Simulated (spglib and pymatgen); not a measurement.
# K$_{2}$AgMoF$_{6}$: one structure

The cell below is in an arbitrary setting: basis, origin, orientation and order of atoms are not standard.

```cif
data_AgF6K2Mo
_chemical_formula_sum 'Ag1 F6 K2 Mo1'
_space_group_name_H-M_alt 'P 1'
_space_group_IT_number 1
_cell_length_a 8.95636
_cell_length_b 10.96926
_cell_length_c 6.33310
_cell_angle_alpha 73.221
_cell_angle_beta 45.000
_cell_angle_gamma 35.264
loop_
_space_group_symop_operation_xyz
  'x, y, z'
loop_
_atom_site_label
_atom_site_type_symbol
_atom_site_fract_x
_atom_site_fract_y
_atom_site_fract_z
_atom_site_occupancy
Ag1 Ag 0.91766 0.23046 0.35731 1
F1 F 0.64901 0.23046 0.89461 1
F2 F 0.18631 0.23046 0.35731 1
F3 F 0.11171 0.76776 0.89461 1
F4 F 0.64901 0.23046 0.35731 1
F5 F 0.18631 0.23046 0.82001 1
F6 F 0.72361 0.69316 0.82001 1
K1 K 0.66766 0.73046 0.35731 1
K2 K 0.16766 0.73046 0.35731 1
Mo1 Mo 0.41766 0.23046 0.35731 1
```

Determine the space group and list the independent atoms.

Cubic, point group m-3m, Pearson symbol cF40; the primitive cell holds 10 atoms. Sites, in one of the equivalent choices of origin:

Space group Fm-3m (No. 225); a = 8.9564 Å, b = 8.9564 Å, c = 8.9564 Å, α = 90.00°, β = 90.00°, γ = 90.00°

```json
[
 {"atom": "K", "site": "8c", "symmetry": "-43m", "x": "0.2500", "y": "0.2500", "z": "0.2500"},
 {"atom": "Ag", "site": "4b", "symmetry": "m-3m", "x": "0.5000", "y": "0.5000", "z": "0.5000"},
 {"atom": "Mo", "site": "4a", "symmetry": "m-3m", "x": "0.0000", "y": "0.0000", "z": "0.0000"},
 {"atom": "F", "site": "24e", "symmetry": "4m.m", "x": "0.0000", "y": "0.0000", "z": "0.2313"}
]
```

Coordinates from mp-1110842 of the Materials Project (computed, not measured). (spglib and pymatgen; tolerance 0.01 Å.)
